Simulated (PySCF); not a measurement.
3-hydroxypropanenitrile (C3H5NO), SMILES N#CCCO. Geometry: PBE0-D3(BJ)/def2-SVP. One conformer was computed; it need not be the lowest.

Level of theory: PySCF with PBE0-D3(BJ)/def2-SVP.

Harmonic wavenumbers (cm⁻¹): 112, 165, 317, 400, 404, 537, 783, 983, 1033, 1060, 1145, 1171, 1282, 1305, 1394, 1418, 1440, 1495, 2412, 3037, 3071, 3125, 3142, 3884. Rotational constants (GHz): 26.58, 2.311, 2.197; symmetry number 1.

Q: Work out the zero-point energy and the ideal-gas rigid-rotor harmonic-oscillator thermochemistry at 298.15 K and 1 atm.

A: ZPE = ½ Σ hcν = ½ × 35117 cm⁻¹ = 210.04 kJ/mol. H − E(el) = 227.35 kJ/mol. Entropy in J/(mol K): translation 161.92, rotation 105.77, vibration 42.77, total 310.47. G − E(el) = 134.78 kJ/mol. Cp = 85.33 J/(mol K). Modes under 150 cm⁻¹ make the vibrational entropy uncertain.
